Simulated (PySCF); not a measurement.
Ge(H)2(SeH)2 (GeH4Se2), SMILES [SeH][GeH2][SeH].

The structure is a stationary point at PBE0-D3(BJ)/def2-SVP. The structure was generated by enumeration, and PubChem lists no compound with its InChIKey, so it may never have been made. One conformer was computed; it need not be the lowest.

Method: PySCF with TDDFT-ωB97X/def2-SVPD.

Vertical excitations. The molecule is in vacuum. State labels are in the subgroup C2.

```tsv
state	symmetry	energy (eV)	λ (nm)	f	main pairs
S1	B	4.85	256	0.021	HOMO→LUMO 80 %
S2	A	5.10	243	0.005	HOMO−1→LUMO 75 %
S3	B	5.74	216	0.053	HOMO→LUMO+1 60 %, HOMO−1→LUMO+2 25 %
S4	A	5.81	213	0.030	HOMO→LUMO+2 48 %, HOMO−1→LUMO+1 35 %
S5	A	6.49	191	0.000	HOMO→LUMO+2 32 %, HOMO−1→LUMO+1 17 %, HOMO→LUMO+7 12 %, HOMO→LUMO+3 11 %
S6	B	6.73	184	0.007	HOMO−1→LUMO+2 33 %, HOMO−2→LUMO 23 %, HOMO→LUMO+1 16 %, HOMO→LUMO+4 10 %
S7	A	7.10	175	0.007	HOMO−1→LUMO+1 32 %, HOMO→LUMO+3 29 %, HOMO→LUMO+5 6 %
S8	B	7.18	173	0.085	HOMO−1→LUMO+3 22 %, HOMO−1→LUMO+5 20 %, HOMO−1→LUMO+2 10 %, HOMO→LUMO+6 10 %
S9	B	7.31	170	0.162	HOMO→LUMO+4 36 %, HOMO−2→LUMO 25 %, HOMO→LUMO+10 7 %, HOMO−1→LUMO+11 7 %
S10	A	7.32	169	0.000	HOMO→LUMO+9 59 %, HOMO→LUMO+5 20 %
T1	B	4.43	280	0	HOMO→LUMO 82 %
T2	A	4.75	261	0	HOMO−1→LUMO 73 %
T3	B	5.31	233	0	HOMO→LUMO+1 51 %, HOMO−1→LUMO+2 20 %
T4	A	5.35	232	0	HOMO→LUMO+2 40 %, HOMO−1→LUMO+1 30 %, HOMO→LUMO+5 6 %
```
Triplets are in the Tamm–Dancoff approximation, which puts them higher than full response would, so one can lie above its singlet here.
